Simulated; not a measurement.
## Bands, cutoff and cost in G0W0 for BaNaCeBiO6 (F-43m)

How do accuracy and time trade against each other in G0W0 on BaNaCeBiO6 (F-43m)?

Calculated with an electronic-structure code; G0W0 on PBE, plane waves, PAW; PAW set soft_1.

In doubt: one-shot GW on d or f shells is unsure, so the values of those runs are not to be relied on.

### 1. Set-up

It takes space group F-43m (No. 216, cubic). The conventional cell has a = 8.692 Å, b = 8.692 Å, c = 8.692 Å, α = 90.00°, β = 90.00°, γ = 90.00°. Na has 12 O at 3.07 Å nearest. Nearest to Ba lie 12 O at 3.07 Å. Nearest to Ce lie 6 O at 2.21 Å. Nearest to Bi lie 6 O at 2.13 Å. Nearest to O lie 1 Bi at 2.13 Å and 1 Ce at 2.21 Å and 2 Na at 3.07 Å and 2 Ba at 3.07 Å. Farther neighbours and most contacts between anions are not listed.

Structure file:

```cif
data_structure
_symmetry_space_group_name_H-M 'P 1'
_symmetry_Int_Tables_number 1
_cell_length_a 6.1462
_cell_length_b 6.1462
_cell_length_c 6.1462
_cell_angle_alpha 60.000
_cell_angle_beta 60.000
_cell_angle_gamma 60.000
_cell_volume 164.18
loop_
_atom_site_label
_atom_site_type_symbol
_atom_site_fract_x
_atom_site_fract_y
_atom_site_fract_z
_atom_site_occupancy
Na1 Na 0.25000 0.25000 0.25000 1
Ba2 Ba 0.75000 0.75000 0.75000 1
Ce3 Ce 0.50000 0.50000 0.50000 1
Bi4 Bi 0.00000 0.00000 0.00000 1
O5 O 0.75482 0.24518 0.24518 1
O6 O 0.24518 0.75482 0.75482 1
O7 O 0.75482 0.75482 0.24518 1
O8 O 0.24518 0.24518 0.75482 1
O9 O 0.24518 0.75482 0.24518 1
O10 O 0.75482 0.24518 0.75482 1
```

The cell and positions are those that the Materials Project relaxed with its own functionals (PBE, PBE+U or r2SCAN), kept fixed. Spin-orbit coupling is left out unless a step names it.

### 2. 147 empty bands, screening to 54 eV

Now the one-shot GW correction: screening in the RPA, then the self-energy of the levels asked for. This step takes PAW set soft_1 files.

input.yaml

```yaml
crystal:
  lattice:
    - [0.0, 4.34605059, 4.34605059]
    - [4.34605059, 0.0, 4.34605059]
    - [4.34605059, 4.34605059, 0.0]
  atoms:
    - { symbol: Na, position: [0.25, 0.25, 0.25] }
    - { symbol: Ba, position: [0.75, 0.75, 0.75] }
    - { symbol: Ce, position: [0.5, 0.5, 0.5] }
    - { symbol: Bi, position: [0.0, 0.0, 0.0] }
    - { symbol: O, position: [0.75481785, 0.24518215, 0.24518215] }
    - { symbol: O, position: [0.24518215, 0.75481785, 0.75481785] }
    - { symbol: O, position: [0.75481785, 0.75481785, 0.24518215] }
    - { symbol: O, position: [0.24518215, 0.24518215, 0.75481785] }
    - { symbol: O, position: [0.24518215, 0.75481785, 0.24518215] }
    - { symbol: O, position: [0.75481785, 0.24518215, 0.75481785] }
kpoints:
  mp_grid: { grid: [4, 4, 4] }
hamiltonian:
  xc: pbe
  pseudopotentials: { kind: paw, paw: { folder: soft_1 } }
scf:
  occupations: { method: fixed }
gw:
  n_empty_bands: 147
  ecut_chi: 54
  qp_bands: [v3, c3]
  qp_kpoints: band_edges
  screening: { model: contour_deformation }
```

The run is started by

```sh
> dft run input.yaml --threads 2 --pin off --max-ram 92160MiB --backend cuda --events-out ev --progress --plain --runs-dir out --devices 1 --max-vram 13GiB
```

Numbers of over 12 decimals in the logs are rounded to 6 here.

The program printed:

```text
GPUs: using 1 of 1 available (devices: 1).
Engine: dft, x86_64-unknown-linux-gnu
Pseudopotentials: kind: paw
Pseudopotential: Na, paw, valence charge 9, recommended cutoff 420 eV (normal), soft_1/Na.paw
Pseudopotential: Ba, paw, valence charge 10, recommended cutoff 420 eV (normal), soft_1/Ba.paw
Pseudopotential: Ce, paw, valence charge 12, recommended cutoff 420 eV (normal), soft_1/Ce.paw
Pseudopotential: Bi, paw, valence charge 15, recommended cutoff 420 eV (normal), soft_1/Bi.paw
Pseudopotential: O, paw, valence charge 6, recommended cutoff 420 eV (normal), soft_1/O.paw
Functional definition: PBE
  parameter kappa = 0.804
  parameter beta = 0.066725
  exchange = pbe_x(kappa = kappa, mu = beta*pi^2/3)
  correlation = pbe_c(beta = beta)
device memory: the entry about to start is reckoned to put 2.5 GiB on a device that reports 34.2 GiB free (of which the cap on the GPU budget leaves the run 13.0 GiB)
GPU FFT provider: cuFFT
GPU libraries: cuBLAS 13.8.2, cuFFT 12.4.0, cuSOLVER 12.3.4
Crystal: 10 atoms, lattice volume = 164.178 Å³
Basis set: ecut = 420 eV, 3143 PW (Γ)
Bands: 51, of which v1, the nominal top of the filled ones, is band 41 counted from 1 (40 counted from 0)
Symmetry: 24 space group operations
Space group: F-43m (ITA 216), of the structure as read, at distance tolerance 5.5e-5 Å
k-points: 8 of 64 (time reversal used)
Non-local potential: Na, projectors of the file, l = 0: 3, l = 1: 2, l = 2: 1
Non-local potential: Ba, projectors of the file, l = 0: 3, l = 1: 2, l = 2: 2, l = 3: 2
Non-local potential: Ce, projectors of the file, l = 0: 3, l = 1: 2, l = 2: 2, l = 3: 3
Non-local potential: Bi, projectors of the file, l = 0: 2, l = 1: 2, l = 2: 2, l = 3: 1
Non-local potential: O, projectors of the file, l = 0: 2, l = 1: 2, l = 2: 1
PAW form: soft (Blöchl's): semilocal exchange-correlation on the pseudo side does not see the compensation charge
PAW one-centre angular grid: Na, 110 points (default); XC on 64 Gauss nodes
PAW one-centre angular grid: Ba, 194 points (default); XC on 64 Gauss nodes
PAW one-centre angular grid: Ce, 590 points (default); XC on 64 Gauss nodes
PAW one-centre angular grid: Bi, 590 points (default); XC on 64 Gauss nodes
PAW one-centre angular grid: O, 110 points (default); XC on 64 Gauss nodes
Initial density: superposition of atomic densities (chi_scale 0.1, normalization cell, long waves kept (reshape's long-wave potential 0.01 eV rms))
Initial wavefunctions: pseudopotential atomic-orbital guess
GPU buffer pool allocated for 91125 grid points (all kernels)
GPU transforms: local potential and band sums: pruned to the plane-wave sphere, on 45×45×45
Functional: x = pbe(κ = 0.804, μ = 0.219515), c = pbe(β = 0.066725)
SCF iter   1: F=—  HF=-29827.996815 eV  |F-HF|=—  |Δ(HF+E_count)|=         —  Δρ=1.64e-1  dr2=8.76e1  ethr=3.10e-3  ⟨swp⟩=4.0  Hψ=1308  notcnv=0  defer=33
preconditioner: auto → Resta (q_TF=auto, 2.430 Å⁻¹)  ε∞=6.0  [insulator: Δε(μ)=0.000 eV  Ē_g=10.815 eV  n_scr=50 (ndim 8)  ℏωp=24.2 eV  f_vac=0.000  ε∞_Penn≈6.0]
SCF iter   2: F=—  HF=-29835.207853 eV  |F-HF|=—  |Δ(HF+E_count)|=    7.21e0  Δρ=1.36e-1  dr2=3.34e1  ethr=3.10e-3  ⟨swp⟩=4.1  Hψ=1135  notcnv=0  defer=54
SCF iter   3: F=—  HF=-29826.244160 eV  |F-HF|=—  |Δ(HF+E_count)|=    8.96e0  Δρ=7.80e-2  dr2=1.13e1  ethr=3.10e-3  ⟨swp⟩=3.6  Hψ=858  notcnv=0  defer=55
SCF iter   4: F=—  HF=-29822.805009 eV  |F-HF|=—  |Δ(HF+E_count)|=    3.44e0  Δρ=3.74e-2  dr2=4.67e0  ethr=3.10e-3  ⟨swp⟩=3.5  Hψ=1016  notcnv=0  defer=39
SCF iter   5: F=—  HF=-29822.885112 eV  |F-HF|=—  |Δ(HF+E_count)|=   8.01e-2  Δρ=5.76e-2  dr2=8.56e0  ethr=3.10e-3  ⟨swp⟩=2.0  Hψ=512  notcnv=0  defer=27
SCF iter   6: F=—  HF=-29822.702424 eV  |F-HF|=—  |Δ(HF+E_count)|=   1.83e-1  Δρ=2.87e-2  dr2=1.91e0  ethr=3.10e-3  ⟨swp⟩=3.6  Hψ=925  notcnv=0  defer=22
SCF iter   7: F=—  HF=-29822.398257 eV  |F-HF|=—  |Δ(HF+E_count)|=   3.04e-1  Δρ=1.48e-2  dr2=5.16e-1  ethr=2.33e-3  ⟨swp⟩=2.1  Hψ=466  notcnv=0  defer=24
SCF iter   8: F=—  HF=-29822.318191 eV  |F-HF|=—  |Δ(HF+E_count)|=   8.01e-2  Δρ=1.37e-3  dr2=4.58e-3  ethr=6.30e-4  ⟨swp⟩=2.5  Hψ=460  notcnv=0  defer=40
SCF iter   9: F=—  HF=-29822.318301 eV  |F-HF|=—  |Δ(HF+E_count)|=   1.10e-4  Δρ=1.66e-4  dr2=6.26e-5  ethr=5.59e-6  ⟨swp⟩=2.2  Hψ=731  notcnv=0  defer=64
SCF iter  10: F=—  HF=-29822.318286 eV  |F-HF|=—  |Δ(HF+E_count)|=   1.47e-5  Δρ=1.46e-4  dr2=4.44e-5  ethr=7.63e-8  ⟨swp⟩=2.0  Hψ=751  notcnv=0  defer=40
SCF iter  11: F=—  HF=-29822.318280 eV  |F-HF|=—  |Δ(HF+E_count)|=   6.19e-6  Δρ=7.75e-5  dr2=1.21e-5  ethr=5.41e-8  ⟨swp⟩=2.0  Hψ=441  notcnv=0  defer=30
SCF iter  12: F=—  HF=-29822.318278 eV  |F-HF|=—  |Δ(HF+E_count)|=   1.93e-6  Δρ=2.03e-5  dr2=7.32e-7  ethr=1.48e-8  ⟨swp⟩=1.0  Hψ=393  notcnv=0  defer=31
SCF iter  13: F=—  HF=-29822.318278 eV  |F-HF|=—  |Δ(HF+E_count)|=   8.45e-8  Δρ=8.36e-6  dr2=1.69e-7  ethr=8.93e-10  ⟨swp⟩=2.0  Hψ=688  notcnv=0  defer=37
SCF iter  14: F=-29822.318278 eV  HF=-29822.318278 eV  |F-HF|=8.11e-9  |Δ(HF+E_count)|=   1.75e-8  Δρ=2.34e-6  dr2=9.50e-9  ethr=1.22e-10  ⟨swp⟩=11.1  Hψ=1499  notcnv=0
SCF 1 converged in 14 iterations: F = -29822.318278 eV  dr2 = 9.50e-9
[...]
E_kinetic    = 1772.940357
  E_local      = -5705.163202  (includes V_loc(G=0)·N_el)
  E_nonlocal   = 1195.420213
  E_hartree    = 2071.055631
  E_xc         = -962.301755
  E_vxc        = -1026.466772  (∫ρ·V_xc dr)
  E_paw        = -22704.532985  (= ΣΔE_a)
  E_vpaw       = -779.220055  (= ΣTr[D̂ρ^β])
  E_aug_tail   = 0.004856  (compensation charges beyond the density's cutoff)
  E_ewald      = -5489.741393
  E_smearing   = -0.000000  (= −TS)
  E_closure    = -0.000000  (closes the sum)
  Σ components = -29822.318278   (vs F -29822.318278, Δ=0.00e0)
--- Band table (eV; the first three rows and the last of 8) ---
  k-point 0: bands = [... 37 lower, 6.1217, 7.1093, 7.1093, 7.1093, 9.2224, 9.3557, 9.5192, 9.5192, ... 6 higher]
  k-point 1: bands = [... 37 lower, 6.2310, 6.9488, 6.9488, 6.9567, 9.0822, 9.2280, 9.5004, 9.5004, ... 6 higher]
  k-point 2: bands = [... 37 lower, 6.4616, 6.7202, 6.8473, 6.8473, 8.9805, 9.2316, 9.4854, 9.4854, ... 6 higher]
  k-point 7: bands = [... 37 lower, 6.2033, 6.2198, 6.7002, 6.8738, 8.8868, 9.2354, 9.4652, 9.4942, ... 6 higher]
--- G₀W₀: contour deformation, 6 samples at zero and on the imaginary axis and 1 off it, 64 q-points, 147 empty bands' worth ---
  eigenvalues of the whole cell's RPA ε∞ on this k-mesh (on a slab, of 1 + 4πα/V) = 5.4716, 5.4716, 5.4716; static W/v taken at q = 0 is 0.182763
  bands read: the sum over 188 bands ends inside a degenerate multiplet in 2 slots, whose members it reads at an even weight; the widest, k=0: bands 188 to 189 (counted from 1) at 1/2 each
  gw.qp_kpoints: band_edges: 8 of 8 stored k-points solved, in 1 pass; an edge of the gap read off the rows below is read off those points alone
  `?` marks the rows in doubt; gw_qp.tsv's column doubts and the gw_qp event give each row's grounds
    ik  band        ε_KS         Σx   Σc(E_QP)       V_xc       Z   E_QP_lin       E_QP  E_QP is
     0    39      7.1093   -25.8023     5.2860   -20.4451  0.6961     7.0380     7.0382  root
     0    40      7.1093   -25.8023     5.2860   -20.4451  0.6961     7.0380     7.0382  root
     0    41      7.1093   -25.8023     5.2860   -20.4451  0.6961     7.0380     7.0382  root
     0    42      9.2224   -22.5120   -12.4987   -37.4304  0.5756    12.2967    11.6421  root ?
     0    43      9.3557   -16.6838    -2.5901   -20.5040  0.7542    10.6271    10.5858  root
     0    44      9.5192   -23.6656   -11.6043   -37.6585  0.5779    12.5339    11.9078  root ?
     1    39      6.9488   -25.5311     5.1665   -20.2985  0.6957     6.8825     6.8827  root
     1    40      6.9488   -25.5311     5.1665   -20.2985  0.6957     6.8825     6.8827  root
     1    41      6.9567   -25.6618     5.2185   -20.3831  0.6924     6.8965     6.8966  root
     1    42      9.0822   -21.5533    -6.5355   -30.3353  0.6668    11.5546    11.3287  root ?
     1    43      9.2280   -22.5563   -12.5067   -37.4817  0.5751    12.3028    11.6466  root ?
     1    44      9.5004   -23.6274   -11.6532   -37.6815  0.5785    12.5297    11.9013  root ?
     2    39      6.7202   -25.4760     5.2174   -20.1920  0.6849     6.6534     6.6536  root
     2    40      6.8473   -25.7982     4.2842   -21.6905  0.7082     7.0230     7.0238  root
     2    41      6.8473   -25.7982     4.2842   -21.6905  0.7082     7.0230     7.0238  root
     2    42      8.9805   -22.9255    -7.5465   -32.9259  0.6494    11.7402    11.4344  root ?
     2    43      9.2316   -22.6024   -12.5484   -37.5701  0.5744    12.3110    11.6510  root ?
     2    44      9.4854   -23.6142   -11.6891   -37.7144  0.5790    12.5267    11.8964  root ?
     3    39      6.7887   -25.3396     5.1587   -20.1065  0.6918     6.7140     6.7142  root
     3    40      6.7887   -25.3396     5.1587   -20.1065  0.6918     6.7140     6.7142  root
     3    41      7.0989   -25.7731     5.2853   -20.4132  0.6959     7.0242     7.0243  root
     3    42      9.0650   -20.7794    -5.6269   -28.5032  0.6835    11.3310    11.1619  root ?
     3    43      9.2292   -22.5614   -12.5045   -37.4838  0.5751    12.3034    11.6472  root ?
     3    44      9.4985   -23.6092   -11.5947   -37.6046  0.5794    12.5227    11.8991  root ?
     4    39      6.5665   -25.2995     4.8328   -20.4760  0.6925     6.5759     6.5759  root
     4    40      6.6109   -25.3216     4.4526   -20.9620  0.7045     6.7036     6.7038  root
     4    41      6.9657   -25.6025     5.1645   -20.3784  0.6955     6.9060     6.9062  root
     4    42      8.9432   -21.5551    -5.9052   -29.6697  0.6775    11.3447    11.1526  root ?
     4    43      9.2335   -22.6200   -12.5536   -37.5927  0.5742    12.3135    11.6528  root ?
     4    44      9.4763   -23.5639   -11.6499   -37.6275  0.5800    12.5165    11.8900  root ?
     5    39      6.7736   -25.5870     4.7699   -20.8664  0.6951     6.8228     6.8229  root
     5    40      6.7949   -25.1979     5.1298   -19.9817  0.6953     6.7083     6.7086  root
     5    41      6.8381   -25.7418     4.5196   -21.3392  0.7021     6.9547     6.9551  root
     5    42      8.9835   -22.1560    -6.6909   -31.1729  0.6635    11.5517    11.3095  root ?
     5    43      9.2328   -22.6138   -12.5474   -37.5803  0.5743    12.3122    11.6519  root ?
     5    44      9.4777   -23.5950   -11.7005   -37.7110  0.5793    12.5239    11.8931  root ?
     6    39      6.2756   -24.8889     4.8004   -20.0773  0.6909     6.2645     6.2645  root
     6    40      6.2756   -24.8889     4.8004   -20.0773  0.6909     6.2645     6.2645  root
     6    41      7.0889   -25.7443     5.2849   -20.3810  0.6957     7.0104     7.0105  root
     6    42      8.7936   -17.7693    -2.2267   -21.2948  0.7595    10.1268    10.0924  root
     6    43      9.2333   -22.6104   -12.5519   -37.5812  0.5743    12.3127    11.6522  root ?
     6    44      9.4542   -23.5736   -11.5984   -37.6052  0.5821    12.5090    11.8874  root ?
     7    39      6.2198   -24.6303     4.8575   -19.7252  0.6876     6.1721     6.1722  root
     7    40      6.7002   -25.1102     5.1224   -19.8966  0.6942     6.6088     6.6090  root
     7    41      6.8738   -25.4619     5.1681   -20.2232  0.6934     6.8030     6.8032  root
     7    42      8.8868   -20.7898    -4.8822   -27.7020  0.6963    11.0516    10.9168  root ?
     7    43      9.2354   -22.6394   -12.5632   -37.6218  0.5740    12.3166    11.6546  root ?
     7    44      9.4652   -23.5176   -11.6383   -37.5743  0.5808    12.5084    11.8837  root ?
[key lines of the parts left out:]
SCF converged after 14 iterations
Free energy (F): -29822.318278 eV
Fermi energy:    7.109347 eV
```

Run time: 10 s. Hardware: 1 × NVIDIA H100 80GB HBM3 (shared by 6 runs) with 2 threads of AMD EPYC 7R13 (Zen 3), shared host; peak memory 1.3 GiB; 14 s of CPU time.

This step gave:

* bands summed: 188
* RPA ε∞ on this mesh (eigenvalues): 5.472, 5.472, 5.472
* plane waves in the screening matrix: 169
* q-points in the mesh: 64
* G0W0 gap on the mesh: 3.054 eV
* k of the valence top: 0, 0, 0
* k of the conduction bottom: 0, -0.5, -0.5
* starting gap on the mesh: 1.684 eV
* Z at the valence top: 0.6961
* Z at the conduction bottom: 0.7595
* least direct G0W0 gap on the computed points: 3.082 eV

The gap on the mesh goes from 1.68 eV to 3.05 eV, a correction of +1.37 eV. Between the two edge states, bare exchange in place of the xc potential would open the gap by 8.88 eV, and correlation takes back 7.51 eV.

### 3. 418 empty bands, screening to 108 eV

Another rung: the empty bands reach about as high as the screening cutoff, so the two stay in balance.

input.yaml: that of step 2 with these lines changed.

```diff
@@ -24,4 +24,4 @@
 gw:
-  n_empty_bands: 147
-  ecut_chi: 54
+  n_empty_bands: 418
+  ecut_chi: 108
   qp_bands: [v3, c3]
```

The program printed:

```text
GPUs: using 1 of 1 available (devices: 1).
[...]
GPU FFT provider: cuFFT
GPU libraries: cuBLAS 13.8.2, cuFFT 12.4.0, cuSOLVER 12.3.4
Crystal: 10 atoms, lattice volume = 164.178 Å³
Basis set: ecut = 420 eV, 3143 PW (Γ)
Bands: 51, of which v1, the nominal top of the filled ones, is band 41 counted from 1 (40 counted from 0)
Symmetry: 24 space group operations
[...]
k-points: 8 of 64 (time reversal used)
[...]
GPU buffer pool allocated for 91125 grid points (all kernels)
[...]
SCF iter   1: F=—  HF=-29827.996815 eV  |F-HF|=—  |Δ(HF+E_count)|=         —  Δρ=1.64e-1  dr2=8.76e1  ethr=3.10e-3  ⟨swp⟩=4.0  Hψ=1308  notcnv=0  defer=33
[...]
SCF iter  14: F=-29822.318278 eV  HF=-29822.318278 eV  |F-HF|=8.11e-9  |Δ(HF+E_count)|=   1.75e-8  Δρ=2.34e-6  dr2=9.50e-9  ethr=1.22e-10  ⟨swp⟩=11.1  Hψ=1499  notcnv=0
SCF 1 converged in 14 iterations: F = -29822.318278 eV  dr2 = 9.50e-9
[...]
NSCF: frozen V_eff on 8 k-points
[...]
G₀W₀ screening: q 1/8
[... further progress lines ...]
[...]
SCF converged after 14 iterations
Free energy (F): -29822.318278 eV
[...]
Internal energy: -29822.318278 eV  (E = F + TS)
E sigma→0 (E₀):  -29822.318278 eV
Fermi energy:    7.109347 eV
[...]
--- Band table (eV; the first three rows and the last of 8) ---
  k-point 0: bands = [... 37 lower, 6.1217, 7.1093, 7.1093, 7.1093, 9.2224, 9.3557, 9.5192, 9.5192, ... 6 higher]
[...]
0    43      9.3557   -16.6838    -2.9099   -20.5040  0.7456    10.2838    10.2660  root
     0    44      9.5192   -23.6656   -12.0382   -37.6585  0.5632    11.8349    11.4738  root ?
     1    39      6.9488   -25.5311     4.9380   -20.2985  0.6899     6.6514     6.6541  root
     1    40      6.9488   -25.5311     4.9380   -20.2985  0.6899     6.6514     6.6541  root
     1    41      6.9567   -25.6618     4.9952   -20.3831  0.6868     6.6708     6.6733  root
     1    42      9.0822   -21.5533    -7.0217   -30.3353  0.6541    10.9852    10.8425  root ?
     1    43      9.2280   -22.5563   -12.9362   -37.4817  0.5613    11.5989    11.2170  root ?
     1    44      9.5004   -23.6274   -12.0889   -37.6815  0.5639    11.8282    11.4656  root ?
     2    39      6.7202   -25.4760     4.9998   -20.1920  0.6795     6.4332     6.4360  root
[...]
2    42      8.9805   -22.9255    -8.0524   -32.9259  0.6361    11.1185    10.9285  root ?
     2    43      9.2316   -22.6024   -12.9777   -37.5701  0.5605    11.6057    11.2215  root ?
     2    44      9.4854   -23.6142   -12.1262   -37.7144  0.5643    11.8231    11.4593  root ?
[...]
6    43      9.2333   -22.6104   -12.9812   -37.5812  0.5604    11.6072    11.2228  root ?
     6    44      9.4542   -23.5736   -12.0423   -37.6052  0.5674    11.8044    11.4435  root ?
     7    39      6.2198   -24.6303     4.6191   -19.7252  0.6823     5.9307     5.9338  root
     7    40      6.7002   -25.1102     4.8956   -19.8966  0.6888     6.3789     6.3822  root
     7    41      6.8738   -25.4619     4.9411   -20.2232  0.6878     6.5734     6.5762  root
     7    42      8.8868   -20.7898    -5.3659   -27.7020  0.6846    10.5252    10.4331  root
     7    43      9.2354   -22.6394   -12.9923   -37.6218  0.5601    11.6105    11.2254  root ?
     7    44      9.4652   -23.5176   -12.0774   -37.5743  0.5661    11.8051    11.4445  root ?
```

It took 16 s on 1 × NVIDIA H100 80GB HBM3 (shared by 6 runs) with 2 threads; peak memory 1.7 GiB; 21 s of CPU time.

Numbers from this step:

- bands summed: 459
- RPA ε∞ on this mesh (eigenvalues): 5.425, 5.425, 5.425
- plane waves in the screening matrix: 411
- q-points in the mesh: 64
- G0W0 gap on the mesh: 2.899 eV
- k of the valence top: 0, 0, 0
- k of the conduction bottom: 0, -0.5, -0.5
- starting gap on the mesh: 1.684 eV
- Z at the valence top: 0.6903
- Z at the conduction bottom: 0.7506
- least direct G0W0 gap on the computed points: 2.925 eV

Against the run with 4×4×4 mesh, 147 empty bands, screening to 54 eV, PAW set soft_1 files, the gap moves by −0.15 eV.

### 4. 900 empty bands, screening to 180 eV

input.yaml: that of step 3 with these lines changed.

```diff
@@ -24,4 +24,4 @@
 gw:
-  n_empty_bands: 418
-  ecut_chi: 108
+  n_empty_bands: 900
+  ecut_chi: 180.0
   qp_bands: [v3, c3]
```

The program printed:

```text
GPUs: using 1 of 1 available (devices: 1).
[...]
GPU FFT provider: cuFFT
GPU libraries: cuBLAS 13.8.2, cuFFT 12.4.0, cuSOLVER 12.3.4
Crystal: 10 atoms, lattice volume = 164.178 Å³
Basis set: ecut = 420 eV, 3143 PW (Γ)
Bands: 51, of which v1, the nominal top of the filled ones, is band 41 counted from 1 (40 counted from 0)
Symmetry: 24 space group operations
[...]
k-points: 8 of 64 (time reversal used)
[...]
7    40      6.7002   -25.1102     4.6908   -19.8966  0.6858     6.1681     6.1775  root
     7    41      6.8738   -25.4619     4.7326   -20.2232  0.6846     6.3591     6.3678  root
     7    42      8.8868   -20.7898    -5.6319   -27.7020  0.6784    10.2224    10.1671  root
     7    43      9.2354   -22.6394   -13.1844   -37.6218  0.5531    11.3280    11.0334  root ?
     7    44      9.4652   -23.5176   -12.2817   -37.5743  0.5590    11.5168    11.2403  root ?
[key lines of the parts left out:]
SCF converged after 14 iterations
Free energy (F): -29822.318278 eV
Fermi energy:    7.109347 eV
```

Wall time 44 s (1 × NVIDIA H100 80GB HBM3 (shared by 6 runs) with 2 threads); peak memory 2.8 GiB.

This step gave:

| Property | Result |
| --- | --- |
| bands summed | 941 |
| RPA ε∞ on this mesh (eigenvalues) | 5.388, 5.388, 5.388 |
| plane waves in the screening matrix | 893 |
| G0W0 gap on the mesh | 2.820 eV |
| k of the valence top | 0, 0, 0 |
| k of the conduction bottom | 0, -0.5, -0.5 |
| starting gap on the mesh | 1.684 eV |
| least direct G0W0 gap on the computed points | 2.845 eV |

Against the run with 4×4×4 mesh, 418 empty bands, screening to 108 eV, PAW set soft_1 files, the gap moves by −0.08 eV.

(Part 1 of 2 ends here.)

[Paths, hosts, dates, memory and timing lines, banners, echoed tables and standing remarks are left out of the program output.]

[Logs are printed without paths, hosts, clocks, repeated set-up lines and the standing remarks that a program may print on its own settings, such as how far it seeks lower states.]

[Runs of the session that timed out or met a known fault of the program may be left out.]

[Cells called generated may have been cut or substituted from an entry of the Crystallography Open Database or the Materials Project.]

[Hosts, paths, dates, database ids (printed as entryN), source tags and the programs' standing remarks are cut or masked in the printed files.]
